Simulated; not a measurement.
C₄H₁₁Ge, charge +1, singlet, geometry from GFN2-xTB (a state made from the parent by changing its charge). Base run: PBE0/STO-3G.

The program was given this input:
Input for the program:
```yaml
crystal:
  periodic: [false, false, false]
  atoms:
    - {symbol: C, position_ang: [-1.02702939, 1.11694909, -1.27117186]}
    - {symbol: C, position_ang: [-0.85888440, -0.09061558, -0.36669779]}
    - {symbol: C, position_ang: [-0.82800152, -1.39229470, -1.14064660]}
    - {symbol: C, position_ang: [-1.81361696, -0.08740690, 0.80745059]}
    - {symbol: Ge, position_ang: [1.10105706, 0.10855219, 0.48245816]}
    - {symbol: H, position_ang: [-2.00154188, 1.05328208, -1.75530298]}
    - {symbol: H, position_ang: [-0.99496567, 2.05101403, -0.70911768]}
    - {symbol: H, position_ang: [-0.26920108, 1.14102867, -2.05610305]}
    - {symbol: H, position_ang: [-0.71366321, -2.25287965, -0.48084348]}
    - {symbol: H, position_ang: [-1.76878895, -1.50543402, -1.67844491]}
    - {symbol: H, position_ang: [-0.02588732, -1.39774054, -1.88321167]}
    - {symbol: H, position_ang: [-1.66822110, -0.95779297, 1.44870377]}
    - {symbol: H, position_ang: [-1.71169510, 0.82161195, 1.40515435]}
    - {symbol: H, position_ang: [-2.83621088, -0.11747452, 0.43276903]}
    - {symbol: H, position_ang: [1.47959219, 0.68545858, 1.88359340]}
    - {symbol: H, position_ang: [2.44195085, -0.27453491, -0.21946383]}
basis:
  gaussian:
    orbitals: STO-3G
hamiltonian:
  xc: pbe0
total_charge: 1
```

The base run was repeated with changes; each row names its change, and settings that it needs were set with it.

```csv
change,ΔE vs base (kcal/mol)
base,0.000
"final_grid = 10, 20, 41",0.000
nuclear_model = gaussian,___
"final_grid = 6, 12, 29",-0.018
lower_state_search = light,0.000
"point_charge = charge:-1.0 position_ang:1.7078, 0.969, -5.931",-52.27
lower_state_search = off,0.000
fitting.mean_field = def2-universal-JKFIT,___
"final_grid = 14, 28, 59",0.000
"final_grid = 4, 8, 17",___
forces = on,0.000
```

### Question
Some entries are withheld; supply them.

### Answer

- nuclear_model = gaussian, ΔE vs base (kcal/mol): 3.70
- fitting.mean_field = def2-universal-JKFIT, ΔE vs base (kcal/mol): -1.68
- final_grid = 4, 8, 17, ΔE vs base (kcal/mol): 0.140
